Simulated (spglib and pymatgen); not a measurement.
An unreduced description of a crystal follows.

```cif
data_H8Cd2Na4O20Se4
_chemical_formula_sum 'Cd2 H8 Na4 O20 Se4'
_space_group_name_H-M_alt 'P 1'
_space_group_IT_number 1
_cell_length_a 5.92412
_cell_length_b 6.09665
_cell_length_c 15.37806
_cell_angle_alpha 106.666
_cell_angle_beta 74.194
_cell_angle_gamma 73.461
loop_
_space_group_symop_operation_xyz
  'x, y, z'
loop_
_atom_site_label
_atom_site_type_symbol
_atom_site_fract_x
_atom_site_fract_y
_atom_site_fract_z
_atom_site_occupancy
Cd1 Cd 0.72934 0.04023 0.57441 1
Cd2 Cd 0.72934 0.54023 0.07441 1
H1 H 0.06264 0.06843 0.91731 1
H2 H 0.93974 0.93243 0.36741 1
H3 H 0.39604 0.01203 0.23151 1
H4 H 0.52574 0.84643 0.28141 1
H5 H 0.71024 0.19783 0.41731 1
H6 H 0.74844 0.88263 0.73151 1
H7 H 0.93294 0.23403 0.86741 1
H8 H 0.51894 0.14803 0.78141 1
Na1 Na 0.85574 0.08463 0.19601 1
Na2 Na 0.09894 0.34143 0.45281 1
Na3 Na 0.35974 0.73903 0.69601 1
Na4 Na 0.60294 0.99583 0.95281 1
O1 O 0.39064 0.34763 0.90101 1
O2 O 0.12934 0.74783 0.53411 1
O3 O 0.56064 0.88303 0.22091 1
O4 O 0.61384 0.69683 0.51891 1
O5 O 0.04874 0.32843 0.11471 1
O6 O 0.04384 0.19443 0.74781 1
O7 O 0.40994 0.75203 0.03411 1
O8 O 0.84484 0.38363 0.62991 1
O9 O 0.52444 0.39003 0.37541 1
O10 O 0.50284 0.30783 0.12991 1
O11 O 0.93424 0.69043 0.77341 1
O12 O 0.12644 0.28803 0.27341 1
O13 O 0.41484 0.88603 0.40101 1
O14 O 0.89804 0.19743 0.92791 1
O15 O 0.85364 0.09003 0.42791 1
O16 O 0.95584 0.77263 0.01891 1
O17 O 0.32934 0.33263 0.61471 1
O18 O 0.33224 0.79243 0.87541 1
O19 O 0.60504 0.99043 0.72091 1
O20 O 0.06804 0.73283 0.24781 1
Se1 Se 0.42334 0.68463 0.45491 1
Se2 Se 0.18434 0.42363 0.19391 1
Se3 Se 0.03534 0.39583 0.69391 1
Se4 Se 0.27434 0.65683 0.95491 1
```

Q: Determine the space group and list the independent atoms.

A: Monoclinic, point group 2/m, Pearson symbol mP38; the primitive cell holds 38 atoms. Sites, in one of the equivalent choices of origin:

Space group P2₁/c (No. 14); a = 6.097 Å, b = 13.593 Å, c = 5.924 Å, α = γ = 90.00°, β = 106.54°

```json
[
 {"atom": "Na", "site": "4e", "symmetry": "1", "x": "0.4228", "y": "0.3784", "z": "0.2520"},
 {"atom": "Cd", "site": "2a", "symmetry": "-1", "x": "0.0000", "y": "0.0000", "z": "0.0000"},
 {"atom": "H", "site": "4e", "symmetry": "1", "x": "0.0992", "y": "0.2930", "z": "0.4966"},
 {"atom": "H", "site": "4e", "symmetry": "1", "x": "0.3147", "y": "0.1571", "z": "0.1762"},
 {"atom": "Se", "site": "4e", "symmetry": "1", "x": "0.2361", "y": "0.6195", "z": "0.0745"},
 {"atom": "O", "site": "4e", "symmetry": "1", "x": "0.0192", "y": "0.1734", "z": "0.4879"},
 {"atom": "O", "site": "4e", "symmetry": "1", "x": "0.7121", "y": "0.0555", "z": "0.1710"},
 {"atom": "O", "site": "4e", "symmetry": "1", "x": "0.7479", "y": "0.4597", "z": "0.1403"},
 {"atom": "O", "site": "4e", "symmetry": "1", "x": "0.5488", "y": "0.1990", "z": "0.4039"},
 {"atom": "O", "site": "4e", "symmetry": "1", "x": "0.1963", "y": "0.1465", "z": "0.0222"}
]
```

The structure is the DFT-relaxed one (GGA, GGA+U or r2SCAN) of Materials Project entry mp-697888. (spglib and pymatgen; tolerance 0.01 Å.)
